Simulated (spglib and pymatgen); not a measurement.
**K₂Ge₂O₃: one structure**

```yaml
crystal:
  lattice:
    - [-4.00408, 4.00408, 4.00408]
    - [4.00408, -4.00408, 4.00408]
    - [4.00408, 4.00408, -4.00408]
  atoms:
    - { symbol: K, position: [0.50684, 0.50684, 0.50684] }
    - { symbol: K, position: [0.50000, 0.00000, 0.99316] }
    - { symbol: K, position: [0.99316, 0.50000, 0.00000] }
    - { symbol: K, position: [0.00000, 0.99316, 0.50000] }
    - { symbol: Ge, position: [0.03482, 0.03482, 0.03482] }
    - { symbol: Ge, position: [0.50000, 0.00000, 0.46518] }
    - { symbol: Ge, position: [0.46518, 0.50000, 0.00000] }
    - { symbol: Ge, position: [0.00000, 0.46518, 0.50000] }
    - { symbol: O, position: [0.24612, 0.99612, 0.25000] }
    - { symbol: O, position: [0.25388, 0.50388, 0.75000] }
    - { symbol: O, position: [0.25000, 0.24612, 0.99612] }
    - { symbol: O, position: [0.75000, 0.25388, 0.50388] }
    - { symbol: O, position: [0.99612, 0.25000, 0.24612] }
    - { symbol: O, position: [0.50388, 0.75000, 0.25388] }
```

**Question.** Give the reciprocal lattice vectors (with 2π) and the volume of the Brillouin zone.

**Answer.** rows in 1/Å:
```
0.0000  0.7846  0.7846
0.7846  0.0000  0.7846
0.7846  0.7846  0.0000
```

Zone volume 0.9660 Å⁻³.

**Question.** Reduce the Γ-centred 4×4×4 Monkhorst–Pack mesh by symmetry and time reversal: how many points are left?

**Answer.** 8 of 64.

Structure: Materials Project mp-1211960, relaxed with DFT. By spglib and pymatgen, symprec 0.01 Å.
